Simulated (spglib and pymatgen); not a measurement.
A powder of LiGe3SbTe5 is trigonal.

Simulated powder pattern, Fe Kα, λ = 1.93735 Å (kinematic, ideal powder, no thermal factors, no anomalous dispersion; the 18 strongest lines at most, above 1 %, up to 2θ = 90°):

```
2θ (°)  I/Imax (%)
------  ----------
6.28           8.7
12.58          3.6
18.92          1.9
30.35          2.3
31.47          2.6
31.80          4.5
32.12           11
37.17          100
42.88          1.8
53.37           35
53.79           36
63.48          2.6
63.85          3.9
64.04          1.6
66.45          5.7
67.19           19
79.19           12
87.35          1.5
```

Problem. Index the lines and give the lattice centring and cell parameters.

Solution. Centring R, a = b = 4.2830 Å, c = 53.0338 Å, α = β = 90.00°, γ = 120.00°. Lines: 6.28° (0003), 12.58° (0006), 18.92° (0009), 30.35° (1 0 -1 1), 31.47° (1 0 -1 4), 31.80° (0 0 0 15), 32.12° (0 1 -1 5), 37.17° (1 0 -1 10), 42.88° (0 1 -1 14), 53.37° (0 1 -1 20), 53.79° (1 1 -2 0), 63.48° (1 0 -1 25), 63.85° (1 1 -2 15), 64.04° (2 0 -2 5), 66.45° (0 0 0 30), 67.19° (0 2 -2 10), 79.19° (2 0 -2 20), 87.35° (0 1 -1 35). The structure behind the pattern has space group R3m, hexagonal axes (No. 160); the lines alone need not fix it.

Coordinates from mp-1222357 of the Materials Project (computed, not measured). Analysis: spglib and pymatgen, 0.01 Å.
